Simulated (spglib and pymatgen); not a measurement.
This cell was written in a non-standard basis with a shifted origin.

```
CELL_PARAMETERS angstrom
     -1.29640     4.38258     2.12512
     -1.41033     8.97648    -7.41828
     -9.40420     7.02181    -8.26377
ATOMIC_POSITIONS crystal
  Ce 0.79572 0.47507 0.75565
  Ce 0.41320 0.84683 0.26641
  Ce 0.79572 0.96431 0.76641
  Ce 0.41320 0.35759 0.25565
  Cu 0.11207 0.58439 0.82998
  Cu 0.11207 0.22229 0.69208
  Cu 0.33821 0.25873 0.92950
  Cu 0.29098 0.04256 0.94251
  Cu 0.09685 0.09961 0.32998
  Cu 0.91794 0.27934 0.07955
  Cu 0.09685 0.73751 0.19208
  Cu 0.24686 0.70507 0.57451
  Cu 0.96206 0.61683 0.44755
  Cu 0.87071 0.22623 0.42950
  Cu 0.91794 0.41638 0.44251
  Cu 0.33821 0.09567 0.59256
  Cu 0.79176 0.90552 0.57955
  Cu 0.96206 0.48987 0.07451
  Cu 0.87071 0.06317 0.09256
  Cu 0.29098 0.90552 0.57955
  Cu 0.41716 0.41638 0.44251
  Cu 0.24686 0.83203 0.94755
  Cu 0.41716 0.27934 0.07955
  Cu 0.79176 0.04256 0.94251
  Sn 0.49375 0.66180 0.87089
  Sn 0.71517 0.94038 0.37089
  Sn 0.49375 0.38152 0.65117
  Sn 0.71517 0.66010 0.15117
```

Task: Reduce this cell to its standard setting and name the space group.

Result: Orthorhombic, point group mmm, Pearson symbol oP28; the primitive cell holds 28 atoms. Sites, in one of the equivalent choices of origin:

Space group Pnma (No. 62); a = 8.2727 Å, b = 5.0402 Å, c = 10.5921 Å, α = β = γ = 90.00°

```
atom  site  symmetry       x       y       z
----  ----  --------  ------  ------  ------
Ce      4c       .m.  0.2446  0.2500  0.5587
Cu      8d         1  0.4315  0.0004  0.3131
Cu      4c       .m.  0.1810  0.2500  0.2424
Cu      4c       .m.  0.4365  0.2500  0.1076
Cu      4c       .m.  0.0815  0.2500  0.0162
Sn      4c       .m.  0.1401  0.7500  0.3607
```

The structure is the DFT-relaxed one (GGA, GGA+U or r2SCAN) of Materials Project entry mp-637204. Analysis: spglib and pymatgen, 0.01 Å.
